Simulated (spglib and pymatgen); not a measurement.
**Ba$_{3}$Zr$_{2}$O$_{7}$: a form to analyse**

Space group I4/mmm (No. 139); a = 4.2111 Å, b = 4.2111 Å, c = 21.9467 Å, α = 90.00°, β = 90.00°, γ = 90.00°

```json
[
 {"atom": "Ba", "site": "2a", "symmetry": "4/mmm", "x": "0.0000", "y": "0.0000", "z": "0.0000"},
 {"atom": "Ba", "site": "4e", "symmetry": "4mm", "x": "0.0000", "y": "0.0000", "z": "0.1859"},
 {"atom": "Zr", "site": "4e", "symmetry": "4mm", "x": "0.0000", "y": "0.0000", "z": "0.4030"},
 {"atom": "O", "site": "8g", "symmetry": "2mm.", "x": "0.0000", "y": "0.5000", "z": "0.0961"},
 {"atom": "O", "site": "2b", "symmetry": "4/mmm", "x": "0.0000", "y": "0.0000", "z": "0.5000"},
 {"atom": "O", "site": "4e", "symmetry": "4mm", "x": "0.0000", "y": "0.0000", "z": "0.3075"}
]
```

**Question.** List the strongest reflections for neutron radiation (λ = 1.5401 Å).

**Answer.** Simulated powder pattern, neutron, λ = 1.5401 Å (kinematic, ideal powder, no thermal factors, coherent scattering alone; the 30 strongest lines at most, above 1 %, up to 2θ = 90°):

```json
[
 {"2θ (°)": "8.05", "I/Imax (%)": "18", "hkl": "(002)"},
 {"2θ (°)": "16.14", "I/Imax (%)": "17", "hkl": "(004)"},
 {"2θ (°)": "21.46", "I/Imax (%)": "24", "hkl": "(101)"},
 {"2θ (°)": "29.36", "I/Imax (%)": "11", "hkl": "(105)"},
 {"2θ (°)": "29.98", "I/Imax (%)": "22", "hkl": "(110)"},
 {"2θ (°)": "34.22", "I/Imax (%)": "21", "hkl": "(114)"},
 {"2θ (°)": "38.96", "I/Imax (%)": "53", "hkl": "(116)"},
 {"2θ (°)": "41.08", "I/Imax (%)": "45", "hkl": "(0 0 10)"},
 {"2θ (°)": "42.80", "I/Imax (%)": "8.2", "hkl": "(109)"},
 {"2θ (°)": "42.90", "I/Imax (%)": "100", "hkl": "(200)"},
 {"2θ (°)": "46.12", "I/Imax (%)": "9.6", "hkl": "(204)"},
 {"2θ (°)": "48.46", "I/Imax (%)": "10", "hkl": "(211)"},
 {"2θ (°)": "49.80", "I/Imax (%)": "6.4", "hkl": "(0 0 12)"},
 {"2θ (°)": "51.68", "I/Imax (%)": "11", "hkl": "(1 1 10)"},
 {"2θ (°)": "52.84", "I/Imax (%)": "7.4", "hkl": "(215)"},
 {"2θ (°)": "60.90", "I/Imax (%)": "94", "hkl": "(2 0 10)"},
 {"2θ (°)": "62.21", "I/Imax (%)": "8.9", "hkl": "(219)"},
 {"2θ (°)": "62.29", "I/Imax (%)": "54", "hkl": "(220)"},
 {"2θ (°)": "64.81", "I/Imax (%)": "5.6", "hkl": "(224)"},
 {"2θ (°)": "67.79", "I/Imax (%)": "16", "hkl": "(2 0 12)"},
 {"2θ (°)": "68.43", "I/Imax (%)": "6.2", "hkl": "(2 1 11)"},
 {"2θ (°)": "70.66", "I/Imax (%)": "10", "hkl": "(310)"},
 {"2θ (°)": "73.03", "I/Imax (%)": "12", "hkl": "(314)"},
 {"2θ (°)": "75.53", "I/Imax (%)": "9.3", "hkl": "(2 0 14)"},
 {"2θ (°)": "75.96", "I/Imax (%)": "37", "hkl": "(316)"},
 {"2θ (°)": "76.35", "I/Imax (%)": "27", "hkl": "(1 1 16)"},
 {"2θ (°)": "77.36", "I/Imax (%)": "68", "hkl": "(2 2 10)"},
 {"2θ (°)": "83.66", "I/Imax (%)": "12", "hkl": "(2 2 12)"},
 {"2θ (°)": "85.12", "I/Imax (%)": "11", "hkl": "(3 1 10)"},
 {"2θ (°)": "89.13", "I/Imax (%)": "8.8", "hkl": "(0 0 20)"}
]
```

Coordinates from mp-755895 of the Materials Project (computed, not measured). Worked out with spglib and pymatgen to 0.01 Å.
